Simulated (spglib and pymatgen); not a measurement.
Simulated powder pattern, Cu Kα1, λ = 1.54056 Å (kinematic, ideal powder, no thermal factors, no anomalous dispersion; the 14 strongest lines at most, above 1 %, up to 2θ = 90°):

```csv
2θ (°),I/Imax (%)
17.52,21
22.13,56
23.49,23
28.36,100
28.69,17
29.46,47
35.46,15
37.97,13
40.49,24
42.20,13
44.42,12
48.77,21
51.53,9.1
54.90,14
```

Problem. To which candidate does the pattern belong?
A) Cs2P3, Fmmm (No. 69), a = 9.4704 Å, b = 10.1167 Å, c = 15.1341 Å, α = β = γ = 90.00°
B) MoP, P-6m2 (No. 187), a = b = 3.2348 Å, c = 3.1823 Å, α = β = 90.00°, γ = 120.00°
C) P2Ru, Pnnm (No. 58), a = 5.1101 Å, b = 5.9002 Å, c = 2.8975 Å, α = β = γ = 90.00°
D) GaP, F-43m (No. 216), a = b = c = 5.4516 Å, α = β = γ = 90.00°

Solution. A, Cs2P3, Fmmm (No. 69), a = 9.4704 Å, b = 10.1167 Å, c = 15.1341 Å, α = β = γ = 90.00°

Other candidates: GaP, DFT-relaxed, Materials Project mp-2490; MoP, DFT-relaxed, Materials Project mp-219; P2Ru, DFT-relaxed, Materials Project mp-1413.

Coordinates from mp-14652 of the Materials Project (computed, not measured). Worked out with spglib and pymatgen to 0.01 Å.
